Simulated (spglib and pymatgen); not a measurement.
Simulated powder pattern, Cu Kα1, λ = 1.54056 Å (kinematic, ideal powder, no thermal factors, no anomalous dispersion; the 14 strongest lines at most, above 1 %, up to 2θ = 90°):

| 2θ (°) | I/Imax (%) |
|---|---|
| 36.52 | 100 |
| 37.58 | 31 |
| 42.74 | 64 |
| 61.31 | 21 |
| 62.75 | 19 |
| 73.52 | 12 |
| 74.18 | 23 |
| 75.50 | 11 |
| 77.61 | 10 |
| 80.20 | 3.1 |

Pick the candidate that matches the pattern.
A. CdAg3, Pm-3m (No. 221), a = b = c = 4.1594 Å, α = β = γ = 90.00°
B. CdAg, R-3m, hexagonal axes (No. 166), a = b = 3.0214 Å, c = 14.3502 Å, α = β = 90.00°, γ = 120.00°
C. CdAg, Amm2 (No. 38), a = 4.7595 Å, b = 2.9508 Å, c = 5.4004 Å, α = β = γ = 90.00°
D. CdI2, P-3m1 (No. 164), a = b = 4.2823 Å, c = 42.9438 Å, α = β = 90.00°, γ = 120.00°

B, CdAg, R-3m, hexagonal axes (No. 166), a = b = 3.0214 Å, c = 14.3502 Å, α = β = 90.00°, γ = 120.00°

Other candidates: CdI2, DFT-relaxed, Materials Project mp-567483; CdAg3, DFT-relaxed, Materials Project mp-1183627; CdAg, DFT-relaxed, Materials Project mp-1226728.

Coordinates from mp-1226726 of the Materials Project (computed, not measured). (spglib and pymatgen; tolerance 0.01 Å.)
